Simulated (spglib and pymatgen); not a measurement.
Space group P6₃/mmc (No. 194); a = b = 3.6934 Å, c = 7.1053 Å, α = β = 90.00°, γ = 120.00°

```tsv
atom	site	symmetry	x	y	z
Hf	2a	-3m.	0.0000	0.0000	0.0000
Be	2c	-6m2	0.3333	0.6667	0.2500
Si	2d	-6m2	0.6667	0.3333	0.2500
```

### Question
How many optical modes are there at Γ, of which symmetry, and which show in IR and Raman spectra?

### Answer
Point group 6/mmm, 6 atoms in the primitive cell, 18 modes. Γ = 2B1g + 2E2g + 3A2u + B2u + 3E1u + E2u. Acoustic: A2u + E1u. IR active: 2A2u + 2E1u. Raman active: 2E2g. Silent: 2B1g + B2u + E2u. (Labels as in phonopy's character tables, standard setting.)

### Question
State what symmetry allows for the dielectric, piezoelectric and elastic tensors.

### Answer
```
Property                                                                                Value
------------------------  -------------------------------------------------------------------
Point group                                                                             6/mmm
Centre of inversion                                                                       yes
Chiral (Sohncke) group                                                                     no
Spontaneous polarisation                                                            forbidden
Dielectric tensor                                       2 independent; non-zero ε11, ε22, ε33
Piezoelectric tensor                                                                 all zero
Elastic tensor            5 independent; non-zero C11, C12, C13, C22, C23, C33, C44, C55, C66
```

(Cartesian frame: a along x, b in the xy plane; Voigt indices.)

The structure is the DFT-relaxed one (GGA, GGA+U or r2SCAN) of Materials Project entry mp-12571. Worked out with spglib and pymatgen to 0.01 Å.
